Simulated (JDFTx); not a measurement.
CaHg2(1 0 -1 0) slab cut from bulk CaHg2 (space group P6/mmm, indices of the conventional cell, lattice of the Materials Project entry mp-11287, not re-optimised): 5 atoms in 5 planes, a 1x1 cell of 17.73 Å² (|a| = 3.582, |b| = 4.950 Å), 6.3 Å between the outermost planes, Hg outermost, slab composition CaHg4, cell height 21.7 Å, 6×4×1 k mesh, Fermi smearing 0.01 Ha, no spin polarisation. Whether this polymorph is the ambient one wasn't checked.

Profiles through the double layer of this slab, charged, in linear PCM (GLSSA13), water, 2 M NaCl; PBE, GBRV ultrasoft potentials, plane waves to 20/100 Ha, a modified build of JDFTx. z is the height above the outermost atoms, φ the plane-averaged electrostatic potential energy of an electron (zero in the bulk liquid), ρ_b the bound charge of solvent and ions, s the cavity shape function (0 in the solid, 1 in the liquid).

```csv
z (Å),n (e/Å³),s,φ (eV),ρ_b (10⁻³ e/Å³)
0.92,0.0988,0.04,-1.136,-2.13
1.37,0.0244,0.14,-0.567,-3.56
1.83,0.0064,0.36,-0.110,-4.09
2.28,0.0018,0.72,-0.022,-0.26
2.73,0.0005,0.98,-0.017,0.53
3.18,0.0002,1.00,-0.013,0.18
3.63,0.0001,1.00,-0.011,0.05
4.09,0.0000,1.00,-0.009,0.01
4.54,0.0000,1.00,-0.007,0.00
4.99,0.0000,1.00,-0.006,0.00
5.44,0.0000,1.00,-0.005,0.00
5.89,0.0000,1.00,-0.004,0.00
6.35,0.0000,1.00,-0.003,0.00
6.80,0.0000,1.00,-0.002,0.00
7.25,0.0000,1.00,-0.002,0.00
```

Question: Is the electrode positively or negatively charged, and roughly by how much?

Answer: Positively: σ = 8.0 μC/cm² per face. The liquid's bound charge is of the opposite sign overall, and far from the surface φ decays with the screening length (2.1 Å).
